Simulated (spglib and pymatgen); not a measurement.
## EuClF structure problem

A powder of EuClF is tetragonal.

Simulated powder pattern, Fe Kα, λ = 1.93735 Å (kinematic, ideal powder, no thermal factors, no anomalous dispersion; the 18 strongest lines at most, above 1 %, up to 2θ = 90°):

```csv
2θ (°),I/Imax (%)
15.96,14
31.90,100
32.24,25
39.20,62
42.83,45
49.22,2.2
51.63,50
56.64,33
57.27,20
64.65,11
66.50,29
66.69,14
73.55,19
74.28,17
78.28,2.8
84.28,11
84.81,14
87.90,3.6
```

### Question
Index the lines and give the lattice centring and cell parameters.

### Answer
Centring P, a = b = 4.0837 Å, c = 6.9785 Å, α = β = γ = 90.00°. Lines: 15.96° (001), 31.90° (101), 32.24° (002), 39.20° (110), 42.83° (102), 49.22° (003), 51.63° (112), 56.64° (200), 57.27° (103), 64.65° (113), 66.50° (211), 66.69° (202), 73.55° (212), 74.28° (104), 78.28° (203), 84.28° (220), 84.81° (213), 87.90° (005). The structure behind the pattern has space group P4/nmm, origin choice 1 (No. 129); the lines alone need not fix it.

Structure: Materials Project mp-556382, relaxed with DFT. Analysis: spglib and pymatgen, 0.01 Å.
